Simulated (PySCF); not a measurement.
Gas-phase reaction: 2 InHCl₂ ⇌ InCl + InCl₃ + H₂

Method: PySCF energies (xtb for GFN2) plus ideal-gas RRHO corrections (1 bar). † marks an energy on the PBE0/def2-TZVP geometry and frequencies; other levels use their own. MP2 and CCSD(T) freeze the core. All species are closed-shell singlets. In: scalar-relativistic def2 core potential, no spin-orbit coupling. InHCl₂: computed as isolated molecules; such fragments, hydroxides, amides, oligomers or adducts are transient or little studied in the gas. MP2 isn't extrapolated to the basis-set limit; its ΔH°(298 K) is -35.7 kJ in def2-SVP and -57.0 kJ in def2-TZVPP. CCSD(T) isn't extrapolated to the basis-set limit; its ΔH°(298 K) is -43.3 kJ in def2-SVP and -45.2 kJ in def2-TZVPP. The harmonic model lacks anharmonicity and excited electronic states, which grow with temperature; levels with a mode under 35 cm⁻¹ are left out. Soft modes under 120 cm⁻¹ make the harmonic entropy rough for InHCl₂, InCl₃.

| level | ΔE electronic, kJ | ΔH°(298 K), kJ | ΔS°(298 K), J/K | ΔG°(600 K), kJ |
|---|---|---|---|---|
| CCSD(T)/def2-SVP† | -44 | -43 | 93 | -100 |
| CCSD(T)/def2-TZVPP† | -46 | -45 | 93 | -102 |
| GFN2-xTB | -87 | -85 | 94 | -142 |
| MP2/def2-SVP† | -36 | -36 | 93 | -92 |
| MP2/def2-TZVPP† | -57 | -57 | 93 | -113 |
| PBE0/def2-QZVP† | -41 | -41 | 93 | -97 |
| r2SCAN/def2-TZVP† | -41 | -41 | 93 | -97 |
| LDA/def2-TZVP† | -18 | -17 | 93 | -74 |
| ωB97X-V/def2-TZVP† | -29 | -29 | 93 | -85 |
ΔH° is lowest at GFN2-xTB and highest at LDA/def2-TZVP†. No reference value is set beside these.
